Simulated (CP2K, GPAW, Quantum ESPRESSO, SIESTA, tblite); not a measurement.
## Running P2_1/m (COD entry) LaCN2Cl, displaced supercell (120 atoms) with SIESTA

Wanted: SIESTA inputs and outputs for P2_1/m (COD entry) LaCN2Cl, displaced supercell (120 atoms), checked against a plane-wave reference.

Method: the method is named at each step, in SIESTA 5.4.2.

### 1. The starting structure

The cell holds 120 atoms: 24 La, 24 C, 48 N and 24 Cl. Cell: a = 10.874 Å, b = 12.333 Å, c = 15.100 Å, α = 90.0°, β = 101.0°, γ = 90.0°. It derives from LaCN2Cl (P2_1/m (measured, COD)), repeated 2×3×2. P2_1/m (COD entry) LaCN2Cl (cell 5.33, 4.03, 7.545, 90, 100.8, 90), 2 x 3 x 2 conventional cells, biaxial (x, y) strain +2 %; every coordinate displaced by a Gaussian of 0.03 Å. Then every atom was moved at random, 0.02 Å r.m.s. a Cartesian component.

The yardstick, on the same geometry:

- method: Kohn-Sham DFT, PBE, SSSP efficiency 1.3.0 pseudopotentials, plane waves (Quantum ESPRESSO 7.5); sssp-pbe-1.3.0-efficiency, cutoffs 60/480 Ry, Γ point
- r.m.s. force component: 2.121 eV/Å
- longest force: 15.54 eV/Å
- pressure: -2.493 GPa
- gap (highest filled to lowest empty level): 2.885 eV
- time: 18 min on 4 MPI ranks of Arm Neoverse V2, shared host
- CPU time: 74 min

### 2. PBE, DZP, shift 0.01 Ry, mesh 500 Ry

Method: Kohn-Sham DFT, PBE, PseudoDojo 0.4.1 norm-conserving pseudopotentials (converted to PSML), numerical atomic orbitals (DZP), diagonalisation.

The .psml files are PseudoDojo norm-conserving potentials that we converted to this format, checked against plane waves on the same files for H, C, O, Si, Ge and Ca alone.

Contents of input.fdf:

```
SystemLabel cell
NumberOfAtoms 120
NumberOfSpecies 4
%block ChemicalSpeciesLabel
  1 57 La
  2 6 C
  3 7 N
  4 17 Cl
%endblock ChemicalSpeciesLabel
LatticeConstant 1.0 Ang
%block LatticeVectors
  10.87402 0.00000 0.00000
  0.00000 12.33333 0.00000
  -2.87075 0.00000 14.82419
%endblock LatticeVectors
PAO.BasisSize DZP
PAO.EnergyShift 0.01 Ry
XC.Functional GGA
XC.Authors PBE
MeshCutoff 500 Ry
%block kgrid_Monkhorst_Pack
  1 0 0 0.0
  0 1 0 0.0
  0 0 1 0.0
%endblock kgrid_Monkhorst_Pack
SolutionMethod diagon
OccupationFunction FD
ElectronicTemperature 580 K
SCF.Mixer.Method Pulay
SCF.Mixer.Weight 0.15
SCF.Mixer.History 8
SCF.Mix Hamiltonian
MaxSCFIterations 300
SCF.DM.Tolerance 1e-04
SCF.H.Tolerance 1.0e-3 eV
WriteForces T
Write.HirshfeldPop T
Write.VoronoiPop T
Write.DM F
Write.H F
XML.Write F
AtomicCoordinatesFormat Fractional
%block AtomicCoordinatesAndAtomicSpecies
  0.40898 0.08540 0.13260 1
  0.08804 0.24558 0.37019 1
  0.32920 0.08133 0.32116 2
  0.17405 0.25380 0.18008 2
  0.28066 0.24724 0.16997 3
  0.21706 0.08723 0.33337 3
  0.06023 0.25354 0.19035 3
  0.43613 0.08625 0.30657 3
  0.37436 0.25161 0.47754 4
  0.13041 0.07922 0.02549 4
  0.41564 0.08480 0.63023 1
  0.09081 0.25371 0.87304 1
  0.32305 0.08728 0.82176 2
  0.17318 0.25187 0.67826 2
  0.28773 0.25003 0.67085 3
  0.22059 0.08621 0.83419 3
  0.06257 0.24932 0.69465 3
  0.44030 0.08252 0.81192 3
  0.37230 0.25311 0.97941 4
  0.12923 0.07952 0.51998 4
  0.40953 0.41728 0.12973 1
  0.08820 0.58020 0.37186 1
  0.32807 0.41710 0.32102 2
  0.17293 0.57682 0.17820 2
  0.27946 0.58407 0.17338 3
  0.21482 0.41417 0.33015 3
  0.06123 0.58451 0.19152 3
  0.43997 0.41339 0.31425 3
  0.37040 0.58258 0.47595 4
  0.13287 0.41363 0.02329 4
  0.41463 0.41184 0.63212 1
  0.08842 0.58475 0.87133 1
  0.32837 0.41773 0.81684 2
  0.17178 0.58234 0.67727 2
  0.28061 0.58084 0.66612 3
  0.21556 0.41528 0.83343 3
  0.05893 0.58170 0.68903 3
  0.43555 0.41633 0.80640 3
  0.37498 0.58477 0.98108 4
  0.12442 0.41476 0.52373 4
  0.40913 0.75038 0.13329 1
  0.08959 0.91978 0.36724 1
  0.32387 0.74403 0.32349 2
  0.17311 0.91996 0.18429 2
  0.28966 0.91894 0.16963 3
  0.22433 0.74720 0.32948 3
  0.06174 0.91774 0.19189 3
  0.43844 0.75122 0.30456 3
  0.37849 0.91602 0.47948 4
  0.13125 0.74962 0.01897 4
  0.41294 0.74990 0.63473 1
  0.08250 0.91468 0.86705 1
  0.31982 0.75025 0.81688 2
  0.17710 0.91428 0.68198 2
  0.28508 0.91617 0.67131 3
  0.22195 0.75158 0.83566 3
[... 60 atom lines left out ...]
  0.56228 0.91135 0.69381 3
  0.93804 0.75216 0.80964 3
  0.87378 0.91361 0.97716 4
  0.62879 0.74653 0.52188 4
%endblock AtomicCoordinatesAndAtomicSpecies
```

Run with:

```bash
> OMP_NUM_THREADS=1 mpirun -np 4 siesta < input.fdf > output.txt
```

What it wrote:

```text
Version         : 5.4.2
reinit: System Name:
reinit: System Label: cell
initatom: Reading input for the pseudopotentials and atomic orbitals ----------
Species number:   1 Atomic number:   57 Label: La
Species number:   2 Atomic number:    6 Label: C
Species number:   3 Atomic number:    7 Label: N
Species number:   4 Atomic number:   17 Label: Cl
Ground state valence configuration (from tables):   6s02  6p00  5d01  4f00
Ground state valence configuration (from tables):   2s02  2p02  3d00  4f00
Ground state valence configuration (from tables):   2s02  2p03  3d00  4f00
Ground state valence configuration (from tables):   3s02  3p05  3d00  4f00
---- Processing specs for species: La
GGA--PBE XC_GGA_X_PBE--XC_GGA_C_PBE pb
Semicore shell(s) with  8 electrons included in the valence for La
---- Processing specs for species: C
GGA--PBE XC_GGA_X_PBE--XC_GGA_C_PBE pb
---- Processing specs for species: N
GGA--PBE XC_GGA_X_PBE--XC_GGA_C_PBE pb
---- Processing specs for species: Cl
GGA--PBE XC_GGA_X_PBE--XC_GGA_C_PBE pb
Semicore shell(s): 5s 5p
Fallback to non-perturbative polarization scheme for La
Please see the manual if this is not desired in principle
C pseudopotential only contains V_ls up to l=1 -- lmxkb reset.
N pseudopotential only contains V_ls up to l=1 -- lmxkb reset.
Cl pseudopotential only contains V_ls up to l=2 -- lmxkb reset.
Using PAO.SplitTailNorm
%block ChemicalSpeciesLabel
    1   57 La                      # Species index, atomic number, species label
    2    6 C                       # Species index, atomic number, species label
    3    7 N                       # Species index, atomic number, species label
    4   17 Cl                      # Species index, atomic number, species label
%endblock ChemicalSpeciesLabel
%block PAO.Basis                 # Define Basis set
La                    5                    # Species label, number of l-shells
 n=5   0   1                         # n, l, Nzeta
   3.782
   1.000
[... lines left out ...]
Total number of electrons:   768.000000
[... lines left out ...]
outcell: Unit cell vectors (Ang):
       10.874020    0.000000    0.000000
        0.000000   12.333330    0.000000
       -2.870750    0.000000   14.824190
outcell: Cell vector modules (Ang)   :   10.874020   12.333330   15.099597
outcell: Cell angles (23,13,12) (deg):     90.0000    100.9598     90.0000
outcell: Cell volume (Ang**3)        :   1988.1148
Gamma-point calculation with interaction between periodic images
Gamma-point calculation with interaction between periodic images
Some features might not work optimally:
Some features might not work optimally:
e.g. DM initialization from atomic data
e.g. DM initialization from atomic data
new_DM -- step:     1
Initializing Density Matrix...
Attempting to read DM from file... Failed...
DM filled with atomic data:
InitMesh: MESH = 144 x 180 x 200 = 5184000
InitMesh: Mesh cutoff (required, used) =   500.000   502.847 Ry
stepf: Fermi-Dirac step function
        iscf     Eharris(eV)        E_KS(eV)     FreeEng(eV)     dDmax    Ef(eV) dHmax(eV)
   scf:    1   -51081.985004   -51118.039574   -51118.039574  1.695665 -4.527679  9.713447
   scf:    2   -51218.469662   -51174.036937   -51174.036937  0.059183 -4.952533  5.359021
   scf:    3   -51208.515695   -51200.386219   -51200.386219  0.087634 -4.294354  1.154720
[...]
scf:   12   -51201.774879   -51201.774869   -51201.774869  0.000246 -4.675545  0.001252
   scf:   13   -51201.774872   -51201.774871   -51201.774871  0.000082 -4.675228  0.000683
SCF Convergence by DM+H criterion
max |DM_out - DM_in|         :     0.0000815211
max |H_out - H_in|      (eV) :     0.0006825504
SCF cycle converged after 13 iterations
Using DM_out to compute the final energy and forces
siesta: E_KS(eV) =           -51201.7749
siesta: E_KS - E_eggbox =    -51201.7749
siesta: Atomic forces (eV/Ang):
     1    0.465912   -0.362003   -0.642465
     2   -0.030265    1.163668   -0.114688
     3   -4.887333    0.746339    0.718354
[...]
119    0.059226    0.157004    0.177111
   120   -0.009816    0.104670    0.055749
----------------------------------------
   Tot   -0.004304   -0.000152    0.001428
----------------------------------------
   Max   17.736050
   Res    2.441702    sqrt( Sum f_i^2 / 3N )
----------------------------------------
   Max   17.736050    constrained
Stress tensor Voigt[x,y,z,yz,xz,xy] (kbar):       -7.82        9.38       -2.43       -0.11        4.80       -0.13
(Free)E + p*V (eV/cell)   -51201.4162
Target enthalpy (eV/cell)   -51201.7749
siesta: Program's energy decomposition (eV):
siesta: Ebs     =    -12048.437099
siesta: Eions   =     80079.242249
siesta: Ena     =     19056.918002
siesta: Ekin    =     20603.614144
siesta: Enl     =      2723.786065
siesta: DEna    =       201.143454
siesta: DUscf   =        33.491894
siesta: Ex      =    -12652.023248
siesta: Ec      =     -1089.462933
siesta: Exc     =    -13741.486181
siesta: Eharris =    -51201.774872
siesta: Etot    =    -51201.774871
siesta: FreeEng =    -51201.774871
siesta: Final energy (eV):
siesta:  Band Struct. =  -12048.437099
siesta:       Kinetic =   20603.614144
siesta:       Hartree =    8494.452047
siesta:         Exch. =  -12652.023248
siesta:         Corr. =   -1089.462933
siesta:   Exch.-corr. =  -13741.486181
siesta:  Ion-electron =  -37108.379517
siesta:       Ion-ion =  -29449.975365
siesta:         Total =  -51201.774871
siesta:         Fermi =      -4.675228
siesta: Stress tensor (static) (eV/Ang**3):
siesta:    -0.004881   -0.000080    0.002998
siesta:    -0.000080    0.005855   -0.000072
siesta:     0.002998   -0.000072   -0.001515
siesta: Cell volume =       1988.114771 Ang**3
siesta: Pressure (static):
siesta:                Solid            Molecule  Units
siesta:           0.00000196         -0.00007043  Ry/Bohr**3
siesta:           0.00018041         -0.00646697  eV/Ang**3
siesta:           0.28904248        -10.36122373  kBar
    Orbital volume contribution        =          71.769994 eV
    (Free)E + p_basis*V_orbitals       =      -51130.004877 eV
    (Free)Eharris+ p_basis*V_orbitals  =      -51130.004879 eV
Hirshfeld Atomic Populations:
Atom #   charge [q] valence [e]  Species
     1     0.407238   10.592762  La
     2     0.408300   10.591700  La
     3     0.112710    3.887290  C
     4     0.102211    3.897789  C
     5    -0.237041    5.237041  N
     6    -0.248879    5.248879  N
     7    -0.245886    5.245886  N
[...]
9    -0.050730    7.050730  Cl
    10    -0.058674    7.058674  Cl
    11     0.437478   10.562522  La
[...]
13     0.102872    3.897128  C
[...]
19    -0.051986    7.051986  Cl
[...]
--------------------
 Total    -0.000010
Voronoi Atomic Populations:
Atom #   charge [q] valence [e]  Species
[...]
111     0.421853   10.578147  La
   112     0.406818   10.593182  La
   113     0.169464    3.830536  C
   114     0.166961    3.833039  C
[...]
117    -0.281222    5.281222  N
   118    -0.241491    5.241491  N
   119    -0.072282    7.072282  Cl
   120    -0.081509    7.081509  Cl
--------------------
 Total    -0.000009
```

Banners, paths, timers and routine set-up lines are dropped from the logs unmarked, and long logs keep their key lines alone; longer cuts are marked.

Against the reference:

```
r.m.s. force component                           : 2.442 eV/Å
r.m.s. difference of force components            : 624.7 meV/Å
longest difference of force vectors              : 3294 meV/Å
force difference over r.m.s. force               : 29.45 %
slope of forces against the reference's          : 1.119
correlation of force components                  : 0.9722
gap (highest filled to lowest empty level) : 3.036 eV
gap difference                                   : 0.1508 eV
pressure                                         : 0.0289 GPa
pressure difference                              : 2.522 GPa
```

This run lies far from the reference in forces at the same functional.

Length of the force difference by element (eV/Å):

| element | atoms | mean | most |
| --- | --- | --- | --- |
| C | 24 | 0.84 | 2.4 |
| Cl | 24 | 0.066 | 0.097 |
| La | 24 | 0.26 | 0.36 |
| N | 48 | 1.5 | 3.3 |

Levels nearest the highest filled one (eV from it): -0.42, -0.38, -0.34, -0.32, -0.25, -0.24, -0.21, -0.17, -0.15, -0.11, -0.04, 0.00, 3.04, 3.23, 3.24, 3.30, 3.34, 3.38, 3.42, 3.42, 3.46, 3.49, 3.52, 3.57.

The surroundings of N57, picked at random, nearest first, numbered as they follow in the input and with coordinates relative to it.

| atom | x | y | z | distance (Å) | bonds | Hirshfeld charge (e) | Fx | Fy | Fz (eV/Å) |
| --- | --- | --- | --- | --- | --- | --- | --- | --- | --- |
| N57 | 0.00 | 0.00 | 0.00 | 0.00 | 4 | -0.25 | -1.16 | -0.41 | 0.52 |
| C54 | 1.25 | -0.07 | -0.12 | 1.26 | 3 | 0.10 | -0.92 | 0.52 | -0.33 |
| N55 | 2.46 | -0.04 | -0.27 | 2.47 | 3 | -0.23 | 1.76 | -0.07 | -0.24 |
| La52 | -0.31 | -0.06 | 2.63 | 2.65 | 10 | 0.44 | 0.52 | 0.52 | 0.18 |
| La71 | -1.56 | 2.00 | -0.91 | 2.70 | 9 | 0.43 | 0.40 | 0.38 | 0.25 |
| La111 | -1.45 | -2.12 | -0.87 | 2.72 | 9 | 0.43 | -0.12 | 0.14 | -0.12 |
| N115 | -3.03 | -0.02 | -0.36 | 3.05 | 3 | -0.23 | 5.48 | -0.04 | -0.68 |
| N78 | -1.69 | 2.04 | 1.73 | 3.16 | 4 | -0.23 | -0.49 | -0.01 | 0.39 |
| N118 | -1.71 | -2.07 | 1.78 | 3.22 | 4 | -0.23 | 1.71 | 0.00 | -0.26 |
| N16 | 1.29 | 2.05 | 2.14 | 3.24 | 3 | -0.22 | -6.86 | 0.04 | 0.93 |
| N56 | 1.30 | -2.07 | 2.16 | 3.27 | 3 | -0.23 | -9.00 | -0.19 | 1.44 |

Forces lie 29 % from the reference's.

### 3. PBE, SZ, shift 0.01 Ry, mesh 500 Ry

Method: Kohn-Sham DFT, PBE, PseudoDojo 0.4.1 norm-conserving pseudopotentials (converted to PSML), numerical atomic orbitals (SZ), diagonalisation.

input.fdf, as its differences from that of step 2:

```diff
@@ -15,3 +15,3 @@
 %endblock LatticeVectors
-PAO.BasisSize DZP
+PAO.BasisSize SZ
 PAO.EnergyShift 0.01 Ry
```

Run with:

```bash
> OMP_NUM_THREADS=1 siesta < input.fdf > output.txt
```

What it wrote:

```text
Version         : 5.4.2
reinit: System Name:
reinit: System Label: cell
initatom: Reading input for the pseudopotentials and atomic orbitals ----------
Species number:   1 Atomic number:   57 Label: La
Species number:   2 Atomic number:    6 Label: C
Species number:   3 Atomic number:    7 Label: N
Species number:   4 Atomic number:   17 Label: Cl
[... lines left out ...]
SCF Convergence by DM+H criterion
[... lines left out ...]
SCF cycle converged after 13 iterations
[... lines left out ...]
   Max   26.087479
[... lines left out ...]
   Max   26.087479    constrained
Stress tensor Voigt[x,y,z,yz,xz,xy] (kbar):     -235.33       82.09       49.09       -0.11       44.97        0.13
[... lines left out ...]
siesta: FreeEng =    -51061.495886
[... lines left out ...]
siesta:         Fermi =      -3.851215
[... lines left out ...]
siesta:          34.71581042        -71.87887262  kBar
[... lines left out ...]
     1     0.462727   10.537273  La
     2     0.468653   10.531347  La
     3     0.103827    3.896173  C
     4     0.095046    3.904954  C
     5    -0.241073    5.241073  N
     6    -0.252241    5.252241  N
     7    -0.249853    5.249853  N
[...]
9    -0.088704    7.088704  Cl
    10    -0.097613    7.097613  Cl
    11     0.492471   10.507529  La
[...]
13     0.096108    3.903892  C
[...]
19    -0.088736    7.088736  Cl
[...]
--------------------
 Total    -0.000017
Voronoi Atomic Populations:
Atom #   charge [q] valence [e]  Species
[...]
111     0.406473   10.593527  La
   112     0.392146   10.607854  La
   113     0.131807    3.868193  C
   114     0.134517    3.865483  C
[...]
117    -0.248081    5.248081  N
   118    -0.221838    5.221838  N
   119    -0.063086    7.063086  Cl
   120    -0.070150    7.070150  Cl
--------------------
 Total    -0.000016
```

Compared with the plane-wave run:

- r.m.s. force component: 4.121 eV/Å
- r.m.s. difference of force components: 3051 meV/Å
- longest difference of force vectors: 13370 meV/Å
- force difference over r.m.s. force: 143.8 %
- slope of forces against the reference's: 1.353
- correlation of force components: 0.6963
- gap (highest filled to lowest empty level): 3.276 eV
- gap difference: 0.391 eV
- pressure: 3.472 GPa
- pressure difference: 5.965 GPa

This is a coarse setting, run to see what it loses.

Against the first run (29 %), the force difference from the reference is 144 %, with 624 basis functions against 1704: the smaller basis costs accuracy.

### 4. PBE, SZ, shift 0.02 Ry, mesh 500 Ry

Method: Kohn-Sham DFT, PBE, PseudoDojo 0.4.1 norm-conserving pseudopotentials (converted to PSML), numerical atomic orbitals (SZ), diagonalisation.

input.fdf, as its differences from that of step 3:

```diff
@@ -16,3 +16,3 @@
 PAO.BasisSize SZ
-PAO.EnergyShift 0.01 Ry
+PAO.EnergyShift 0.02 Ry
 XC.Functional GGA
```

What it wrote:

```text
Version         : 5.4.2
reinit: System Name:
reinit: System Label: cell
initatom: Reading input for the pseudopotentials and atomic orbitals ----------
Species number:   1 Atomic number:   57 Label: La
Species number:   2 Atomic number:    6 Label: C
Species number:   3 Atomic number:    7 Label: N
Species number:   4 Atomic number:   17 Label: Cl
Ground state valence configuration (from tables):   6s02  6p00  5d01  4f00
Ground state valence configuration (from tables):   2s02  2p02  3d00  4f00
Ground state valence configuration (from tables):   2s02  2p03  3d00  4f00
Ground state valence configuration (from tables):   3s02  3p05  3d00  4f00
---- Processing specs for species: La
GGA--PBE XC_GGA_X_PBE--XC_GGA_C_PBE pb
[... lines left out ...]
stepf: Fermi-Dirac step function
        iscf     Eharris(eV)        E_KS(eV)     FreeEng(eV)     dDmax    Ef(eV) dHmax(eV)
[... lines left out ...]
SCF Convergence by DM+H criterion
[... lines left out ...]
SCF cycle converged after 13 iterations
[... lines left out ...]
   Max   25.491991
[... lines left out ...]
   Max   25.491991    constrained
Stress tensor Voigt[x,y,z,yz,xz,xy] (kbar):     -172.09      139.63       95.69        0.26       41.64       -0.08
[... lines left out ...]
siesta: FreeEng =    -50998.925549
[... lines left out ...]
siesta:       Hartree =    8682.724794
siesta:         Exch. =  -12751.602606
siesta:         Corr. =   -1085.787094
siesta:   Exch.-corr. =  -13837.389700
siesta:  Ion-electron =  -36868.575818
siesta:       Ion-ion =  -30015.519455
siesta:         Total =  -50998.925549
siesta:         Fermi =      -3.351847
siesta: Stress tensor (static) (eV/Ang**3):
siesta:    -0.107411   -0.000050    0.025991
siesta:    -0.000050    0.087149    0.000160
siesta:     0.025991    0.000160    0.059727
siesta: Cell volume =       1988.114771 Ang**3
siesta: Pressure (static):
siesta:                Solid            Molecule  Units
siesta:          -0.00014328         -0.00085880  Ry/Bohr**3
siesta:          -0.01315506         -0.07885159  eV/Ang**3
siesta:         -21.07672807       -126.33417159  kBar
    Orbital volume contribution        =          27.778429 eV
    (Free)E + p_basis*V_orbitals       =      -50971.147120 eV
    (Free)Eharris+ p_basis*V_orbitals  =      -50971.147123 eV
Hirshfeld Atomic Populations:
Atom #   charge [q] valence [e]  Species
     1     0.444370   10.555630  La
     2     0.451596   10.548404  La
     3     0.088353    3.911647  C
     4     0.079549    3.920451  C
     5    -0.228182    5.228182  N
     6    -0.239858    5.239858  N
     7    -0.234340    5.234340  N
[...]
9    -0.082945    7.082945  Cl
    10    -0.092856    7.092856  Cl
    11     0.475136   10.524864  La
[...]
13     0.080508    3.919492  C
[...]
19    -0.082535    7.082535  Cl
[...]
--------------------
 Total    -0.000020
Voronoi Atomic Populations:
Atom #   charge [q] valence [e]  Species
[...]
111     0.395809   10.604191  La
   112     0.382159   10.617841  La
   113     0.112938    3.887062  C
   114     0.116535    3.883465  C
[...]
117    -0.237445    5.237445  N
   118    -0.209723    5.209723  N
   119    -0.055861    7.055861  Cl
   120    -0.062770    7.062770  Cl
--------------------
 Total    -0.000020
```

Against the reference:

| Item | Value |
| --- | --- |
| r.m.s. force component | 4.035 eV/Å |
| r.m.s. difference of force components | 2938 meV/Å |
| longest difference of force vectors | 12790 meV/Å |
| force difference over r.m.s. force | 138.5 % |
| slope of forces against the reference's | 1.35 |
| correlation of force components | 0.7097 |
| gap (highest filled to lowest empty level) | 3.237 eV |
| gap difference | 0.3526 eV |
| pressure | -2.108 GPa |
| pressure difference | 0.3856 GPa |

This is a coarse setting, run to see what it loses.

Against the first run (29 %), the force difference from the reference is 139 %.

(Continued in part 2 of 2.)

[Also dropped from logs without a mark: logging warnings of Python, and SIESTA's first energy breakdown and zero terms.]

[Logs are printed without paths, hosts, clocks, repeated set-up lines and the standing remarks that a program may print on its own settings, such as how far it seeks lower states.]

[Hosts, paths, dates, database ids (printed as entryN), source tags and the programs' standing remarks are cut or masked in the printed files.]

[In the cut log the line «Semicore shell(s)» belongs to another species than the heading above it.]
